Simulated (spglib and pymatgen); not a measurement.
# Tm₃Fe₂Ge₃: a form to analyse

Space group Cmcm (No. 63); a = 4.1114 Å, b = 10.4969 Å, c = 13.5857 Å, α = β = γ = 90.00°

| atom | site | symmetry | x | y | z |
|---|---|---|---|---|---|
| Tm | 4c | m2m | 0.0000 | 0.6415 | 0.2500 |
| Tm | 8f | m.. | 0.0000 | 0.0796 | 0.6122 |
| Fe | 8f | m.. | 0.0000 | 0.2150 | 0.0830 |
| Ge | 4c | m2m | 0.0000 | 0.3334 | 0.2500 |
| Ge | 8f | m.. | 0.0000 | 0.6223 | 0.0408 |

**Question.** Which lines does a powder of this crystal give with Cu Kα radiation (λ = 1.54184 Å)?

**Answer.** Simulated powder pattern, Cu Kα, λ = 1.54184 Å (kinematic, ideal powder, no thermal factors, no anomalous dispersion; the 30 strongest lines at most, above 1 %, up to 2θ = 90°):

```tsv
2θ (°)	d (Å)	I/Imax (%)	hkl
24.15	3.685	20	(111)
25.99	3.429	16	(023)
26.73	3.335	10	(112)
31.37	2.851	10	(024)
33.63	2.665	18	(130)
34.17	2.624	19	(040)
34.29	2.615	61	(131)
34.82	2.577	13	(041)
35.33	2.541	100	(114)
36.21	2.481	11	(132)
37.26	2.413	25	(025)
39.23	2.297	45	(133)
39.70	2.271	17	(043)
39.81	2.264	19	(006)
43.15	2.096	20	(134)
44.05	2.056	40	(200)
50.11	1.820	6.8	(027)
56.15	1.638	8.4	(154)
56.90	1.618	8.8	(240)
58.87	1.569	11	(137)
59.03	1.565	13	(225)
59.43	1.555	11	(064)
60.07	1.540	7.6	(155)
60.78	1.524	9.7	(243)
60.86	1.522	11	(206)
66.35	1.409	17	(170)
74.04	1.280	10	(1 1 10)
75.33	1.262	11	(314)
76.86	1.240	11	(264)
80.26	1.196	8.1	(176)
```

Coordinates from mp-1208100 of the Materials Project (computed, not measured). By spglib and pymatgen, symprec 0.01 Å.
